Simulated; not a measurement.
Refining one setting for Ca3AsCl3 (Pm-3m, 7 atoms in the cell)

```
Ca3AsCl3
1.0
    5.67098     0.00000     0.00000
    0.00000     5.67098     0.00000
    0.00000     0.00000     5.67098
Ca As Cl
3 1 3
Cartesian
  2.83549   0.00000   0.00000
  0.00000   2.83549   0.00000
  0.00000   0.00000   2.83549
  0.00000   0.00000   0.00000
  2.83549   0.00000   2.83549
  0.00000   2.83549   2.83549
  2.83549   2.83549   0.00000
```

Method of the run: HSE06, default PAW files made with PBE (plane waves).

The starting cell comes from a database of computed structures (which also holds hypothetical and non-ambient phases and stackings), without a prior relaxation at this level. Its lattice was rescaled by a random factor within 2.5 % of one. The program's pressure includes its estimate of the finite-basis (Pulay) stress.

Held fixed: basis.ecutwfc = 420 eV; hamiltonian.xc = hse06; hamiltonian.pseudopotentials = {kind: paw} (the program's default PAW files); scf.occupations.method = fixed.

ΔF is the free energy per atom less that of the last row (4 4 4).

The series runs over kpoints.mp_grid.grid = 1 1 1; 2 2 2; 3 3 3; 4 4 4.

Task: From which setting on does the pressure stay within 0.1 GPa of the last one?

Result: From kpoints.mp_grid.grid = 3 3 3 on; the one before it is off by 0.41 GPa. Only the last setting checks this, so the series should go further.

Task: From which setting on does the gap on the mesh stay within 0.05 eV of the last one?

Result: From kpoints.mp_grid.grid = 2 2 2 on; the one before it is off by 0.46 eV.

| kpoints.mp_grid.grid | ΔF (meV/atom) | pressure (GPa) | gap on the mesh (eV) | k-points | iterations |
|---|---|---|---|---|---|
| 1 1 1 | 1210.2 | 15.43 | 2.206 | 1 | 14 |
| 2 2 2 | 29.2 | 2.61 | 2.654 | 4 | 15 |
| 3 3 3 | 1.55 | 2.22 | 2.665 | 4 | 13 |
| 4 4 4 | 0.00 | 2.20 | 2.666 | 10 | 13 |

Gaps are taken between levels on the mesh.

Keys are those of the program.
